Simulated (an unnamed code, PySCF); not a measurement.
A series of gas-phase deprotonation energy values:

A. C=CC[SiH3] [prop-2-enylsilane] -> C=[C-]C[SiH3] + H+
B. FC(F)F [fluoroform] -> F[C-](F)F + H+
C. C=N (CH3N) -> [CH-]=N + H+
D. C=CC[SiH3] → [CH-]=CC[SiH3] + H+

Quantity: gas-phase deprotonation energy (enthalpy at 298 K, with B3LYP-D3(BJ) rigid-rotor harmonic-oscillator terms), kcal/mol. Structures are relaxed separately at B3LYP-D3(BJ)/def2-TZVP in the unnamed code, one conformer each, not searched for the lowest. Frequencies are from the unnamed code or PySCF. Correlated levels leave the core frozen unless marked. No spin-orbit coupling. Non-relativistic. CBS marks a two-point X^-3 extrapolation of the correlation energy; Hartree-Fock from the larger set. [CCSD(T)-MP2]/basis is that difference in the basis named. Anions need diffuse functions, which plain sets lack and def2-D sets hold few of.

Question: Rank them by gas-phase deprotonation energy at RI-MP2/CBS(aug-cc-pV(T+d)Z,aug-cc-pV(Q+d)Z)+[CCSD(T)-MP2]/aug-cc-pV(T+d)Z (unnamed code), lowest first.

Answer: B (379.8 kcal/mol), A (397.3 kcal/mol), D (400.7 kcal/mol), C (403.6 kcal/mol)
